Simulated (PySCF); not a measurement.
Gas-phase reaction: H3SiPH2 + 2 PH2 = 3 PH3 + Si

Computed with PySCF and rigid-rotor harmonic-oscillator thermochemistry at 1 bar. † marks an energy on the PBE0/def2-TZVP geometry and frequencies. CCSD(T) freezes the core. Open shells (unrestricted): PH2 (multiplicity 2), Si (multiplicity 3, electronic degeneracy 9); the rest are closed-shell singlets. Spin-orbit splitting is ignored; it lowers the true energy and changes the entropy of Si. PH2: computed as isolated molecules; such fragments, hydroxides, amides, oligomers or adducts are transient or little studied in the gas. CCSD(T) isn't extrapolated to the basis-set limit; its ΔH°(298 K) is 151.3 kJ in def2-SVP and 166.2 kJ in def2-TZVPP. The harmonic model lacks anharmonicity and excited electronic states, which grow with temperature; levels with a mode under 35 cm⁻¹ are left out. Internal rotation in H3SiPH2 is treated as a harmonic vibration of one conformer, which makes the entropy rough.

ΔH° and ΔS° at 298 K: CCSD(T)/def2-SVP† 151 kJ, 94 J/K; CCSD(T)/def2-TZVPP† 166 kJ, 94 J/K; HF/def2-TZVP† 171 kJ, 94 J/K; M06-2X/def2-TZVP† 180 kJ, 94 J/K.

With the heat capacities included, give log10 K (1 bar) at 500, 800, 1000, 1400, 1600 K from CCSD(T)/def2-SVP†, CCSD(T)/def2-TZVPP†, HF/def2-TZVP†, M06-2X/def2-TZVP†.


```
T (K)  CCSD(T)/def2-SVP†  CCSD(T)/def2-TZVPP†  HF/def2-TZVP†  M06-2X/def2-TZVP†
-----  -----------------  -------------------  -------------  -----------------
500                -10.9                -12.5          -13.0              -14.0
800                 -5.2                 -6.1           -6.4               -7.1
1000                -3.3                 -4.0           -4.3               -4.8
1400                -1.1                 -1.7           -1.9               -2.2
1600                -0.5                 -1.0           -1.1               -1.4
```
